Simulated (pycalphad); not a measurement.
All values are pycalphad results on the COST 507 light-alloy database (1999) (1 atm), not direct measurements. The database dates from 1999; later assessments differ in places, in temperatures and in the compounds included. Kinetics are ignored, which matters at the lower temperatures.

Molar enthalpy of Cu-11.57Al (at.%) in equilibrium (SER reference):

```
T (K)  H (kJ/mol)        phases
-----  ----------  ------------
1500        37.51        liquid
1420        34.94        liquid
1380        33.65        liquid
1340        26.02  fcc + liquid
1300        19.42           fcc
1260        18.22           fcc
1180        15.85           fcc
1100        13.50           fcc
1020        11.16           fcc
940          8.84           fcc
860          6.54           fcc
780          4.29           fcc
700          2.07           fcc
620         -0.11           fcc
540         -2.25           fcc
```

Cooling from 1380 K to 1300 K, across the freezing range, releases 14.2 kJ/mol, or 240 J/g. The slope is 32 J/(mol K) in the liquid and 30 J/(mol K) just below the solidus, where it includes any heat of precipitation. Liquidus 1342 K, solidus 1338 K. Changes were sought between steps of 40 K, so a narrower field can be missed.
